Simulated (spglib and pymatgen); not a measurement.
```cif
data_Ni2P4W2
_chemical_formula_sum 'Ni2 P4 W2'
_space_group_name_H-M_alt 'P63/mmc'
_space_group_IT_number 194
_space_group_name_Hall '-P 6c 2c'
_cell_length_a 3.33283
_cell_length_b 3.33283
_cell_length_c 11.17562
_cell_angle_alpha 90.000
_cell_angle_beta 90.000
_cell_angle_gamma 120.000
loop_
_atom_site_label
_atom_site_type_symbol
_atom_site_symmetry_multiplicity
_atom_site_Wyckoff_symbol
_atom_site_fract_x
_atom_site_fract_y
_atom_site_fract_z
_atom_site_occupancy
Ni1 Ni 2 a 0.00000 0.00000 0.00000 1
P1 P 4 f 0.33333 0.66667 0.11265 1
W1 W 2 b 0.00000 0.00000 0.25000 1
```

Task: What layers does a cut along (110) meet, and what is the surface unit cell?

Result: Surface mesh 5.773 Å × 11.176 Å, angle 90.0°, area 64.51 Å². The stacking repeats (up to a lateral shift) every 1.666 Å. Layers (atoms within 0.1 Å grouped), per mesh:

```json
[
 {"layer": "1", "height (Å)": "0.00", "atoms": "P4 Ni2 W2", "gap to next (Å)": "1.67"}
]
```

Coordinates from mp-1086669 of the Materials Project (computed, not measured). By spglib and pymatgen, symprec 0.01 Å.
